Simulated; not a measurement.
A run for the program: R-PBE0/def2-TZVPP on C3H7F (SMILES CCCF), a point of a torsion scan.

Input for the program:
```yaml
crystal:
  periodic: [false, false, false]
  atoms:
    - {symbol: C, position_ang: [-1.27159238, -0.22883806, -0.05464913]}
    - {symbol: C, position_ang: [-0.01513273, 0.63063747, -0.02419588]}
    - {symbol: C, position_ang: [1.22955335, -0.22948330, 0.13680045]}
    - {symbol: F, position_ang: [2.35701461, 0.55718031, 0.16294641]}
    - {symbol: H, position_ang: [-1.37066279, -0.79586999, 0.86825751]}
    - {symbol: H, position_ang: [-2.15261766, 0.39669408, -0.16974227]}
    - {symbol: H, position_ang: [-1.23655109, -0.92969474, -0.88570965]}
    - {symbol: H, position_ang: [0.07026442, 1.20400383, -0.94925046]}
    - {symbol: H, position_ang: [-0.06402299, 1.33826428, 0.80566009]}
    - {symbol: H, position_ang: [1.35078658, -0.92292623, -0.70225050]}
    - {symbol: H, position_ang: [1.21442235, -0.78669756, 1.07957792]}
basis:
  gaussian:
    orbitals: def2-TZVPP
hamiltonian:
  xc: {name: PBE0}
scf: {lower_state_search: off}
```

The head of its log:

```
WARN dft: RAYON_NUM_THREADS=2 ignored (pool sized by the plan → 2); use --threads N
Functional definition: PBE0
these checks for a lower state are left out or cut short: stability, starts, cluster_reference, orbital_swaps, neighbouring_geometries, increment
integrals: 0.11 GiB planned
1109 factors; their error is unknown
mean field: 1.12 GiB planned
mean field evaluation 1: about -5931.1074 eV, gradient 5.5e1 eV
mean field evaluation 2: about -5929.3174 eV, gradient 6.0e1 eV
```

Give the final energy of this run.

-218.2191 hartree.
